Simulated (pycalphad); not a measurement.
**Phase fractions of Al-0.5868Mn-7.038Fe (wt.%)**

All values are pycalphad results on the COST 507 light-alloy database (1999) (1 atm), not direct measurements. These are 1990s assessments: newer ones move some temperatures and phases. Amounts are mole fractions of atoms. Diffusion is slow at the low end, where real alloys seldom reach equilibrium.

```json
[
 {"T (°C)": "877", "LIQUID": "1.000", "AL13FE4": "-", "FCC_A1": "-", "AL6MN": "-"},
 {"T (°C)": "827", "LIQUID": "0.990", "AL13FE4": "0.010", "FCC_A1": "-", "AL6MN": "-"},
 {"T (°C)": "777", "LIQUID": "0.942", "AL13FE4": "0.058", "FCC_A1": "-", "AL6MN": "-"},
 {"T (°C)": "727", "LIQUID": "0.907", "AL13FE4": "0.093", "FCC_A1": "-", "AL6MN": "-"},
 {"T (°C)": "677", "LIQUID": "0.881", "AL13FE4": "0.119", "FCC_A1": "-", "AL6MN": "-"},
 {"T (°C)": "627", "LIQUID": "-", "AL13FE4": "0.159", "FCC_A1": "0.841", "AL6MN": "-"},
 {"T (°C)": "577", "LIQUID": "-", "AL13FE4": "0.160", "FCC_A1": "0.840", "AL6MN": "-"},
 {"T (°C)": "527", "LIQUID": "-", "AL13FE4": "0.161", "FCC_A1": "0.839", "AL6MN": "-"},
 {"T (°C)": "477", "LIQUID": "-", "AL13FE4": "0.162", "FCC_A1": "0.838", "AL6MN": "-"},
 {"T (°C)": "427", "LIQUID": "-", "AL13FE4": "0.157", "FCC_A1": "0.834", "AL6MN": "0.009"},
 {"T (°C)": "377", "LIQUID": "-", "AL13FE4": "0.152", "FCC_A1": "0.830", "AL6MN": "0.018"},
 {"T (°C)": "327", "LIQUID": "-", "AL13FE4": "0.146", "FCC_A1": "0.826", "AL6MN": "0.028"},
 {"T (°C)": "277", "LIQUID": "-", "AL13FE4": "0.140", "FCC_A1": "0.822", "AL6MN": "0.038"},
 {"T (°C)": "227", "LIQUID": "-", "AL13FE4": "0.134", "FCC_A1": "0.818", "AL6MN": "0.048"}
]
```

Database names, with the compositions (at.%) that they take in these runs: AL13FE4: Al 76 Fe 22 Mn 1; AL6MN: Al 86 Fe 9 Mn 4. FCC_A1 is fcc.
